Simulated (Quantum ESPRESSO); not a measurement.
Input and output of a self-consistent single point for KF (Fm-3m, 2 atoms in the cell) (Quantum ESPRESSO).

Method: PBE, GBRV 1.5 ultrasoft (PBE) pseudopotentials (plane waves; Quantum ESPRESSO).

```yaml
crystal:
  lattice:
    - [0.00000, 2.58938, 2.58938]
    - [2.58938, 0.00000, 2.58938]
    - [2.58938, 2.58938, 0.00000]
  atoms:
    - { symbol: K, position: [0.00000, 0.00000, 0.00000] }
    - { symbol: F, position: [0.50000, 0.50000, 0.50000] }
```

Reference input (self-consistent single point, DFT, PBE, plane waves, GBRV 1.5 ultrasoft (PBE) pseudopotentials): ecutwfc = 40 Ry; ecutrho = 200 Ry; occupations = fixed; potentials = {K: k_pbe_v1.4.uspp.F.UPF, F: f_pbe_v1.4.uspp.F.UPF}; K_POINTS = automatic 11 11 11 0 0 0; nbnd = 14; conv_thr = 1e-08 Ry; mixing_beta = 0.5. This run's input differs from it in these lines:

```diff
@@ -18,3 +18,3 @@
 &electrons
- conv_thr = 1e-8
+ conv_thr = 7.3e-06
  mixing_beta = 0.5
```

The program printed (abridged):

```
     Self-consistent Calculation

     iteration #  1     ecut=    40.00 Ry     beta= 0.50

     Threshold (ethr) on eigenvalues was too large:
     Diagonalizing with lowered threshold

     total energy              =    -105.81282059 Ry
     estimated scf accuracy    <       0.12341194 Ry

     iteration #  2     ecut=    40.00 Ry     beta= 0.50

     total energy              =    -105.83621387 Ry
     estimated scf accuracy    <       0.02527424 Ry

     iteration #  3     ecut=    40.00 Ry     beta= 0.50

     total energy              =    -105.84054715 Ry
     estimated scf accuracy    <       0.00243710 Ry

     iteration #  4     ecut=    40.00 Ry     beta= 0.50
     c_bands:  1 eigenvalues not converged

     total energy              =    -105.84093314 Ry
     estimated scf accuracy    <       0.00022214 Ry

     iteration #  5     ecut=    40.00 Ry     beta= 0.50

     total energy              =    -105.84095767 Ry
     estimated scf accuracy    <       0.00001131 Ry

     iteration #  6     ecut=    40.00 Ry     beta= 0.50
     End of self-consistent calculation

     highest occupied, lowest unoccupied level (ev):     2.2044    8.9061

!    total energy              =    -105.84096052 Ry
     estimated scf accuracy    <       0.00000382 Ry

     convergence has been achieved in   6 iterations

     Forces acting on atoms (cartesian axes, Ry/au):

     atom    1 type  1   force =    -0.00000000   -0.00000000   -0.00000000
     atom    2 type  2   force =     0.00000000    0.00000000    0.00000000

     Total force =     0.000000     Total SCF correction =     0.000000

          total   stress  (Ry/bohr**3)                   (kbar)     P=       48.19
   0.00032756  -0.00000000   0.00000000           48.19       -0.00        0.00
  -0.00000000   0.00032756  -0.00000000           -0.00       48.19       -0.00
   0.00000000  -0.00000000   0.00032756            0.00       -0.00       48.19

   JOB DONE.
```

The run converged in 6 iterations. Against the reference run the free energy hardly moves (within 1 meV/atom), the pressure goes from 4.12 to 4.82 GPa and the gap on the mesh hardly changes (6.697 to 6.702 eV).

The starting cell comes from a database of computed structures (which also holds hypothetical and non-ambient phases and stackings), without a prior relaxation at this level. Its lattice was rescaled by a random factor within 2.5 % of one. With a pressure of about 5 GPa the cell is away from its equilibrium volume at this level.
